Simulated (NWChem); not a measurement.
```json
[
 {"": "A", "SMILES": "NB(N)F", "formula": "BN2H4F", "geometry optimised at": "PBE0/def2-SVP"},
 {"": "B", "SMILES": "Cl/C=C\\[SiH2]Cl", "formula": "C2H4Cl2Si", "geometry optimised at": "PBE0/def2-SVP"},
 {"": "C", "SMILES": "C(=C\\Cl)(/F)C#C", "formula": "C4H2ClF", "geometry optimised at": "PBE0/def2-SVP"},
 {"": "D", "SMILES": "Cl[SiH2]O[SiH2]Cl", "formula": "Si2H4OCl2", "geometry optimised at": "PBE-D3(BJ)/def2-SVP"}
]
```

### Question
Rank by dipole moment, lowest first, as NWChem gives it at BLYP/6-31G*. Flexible species stand in one conformer each, which need not be the lowest.

### Answer
C (0.57 D), D (1.63 D), B (1.90 D), A (2.16 D)
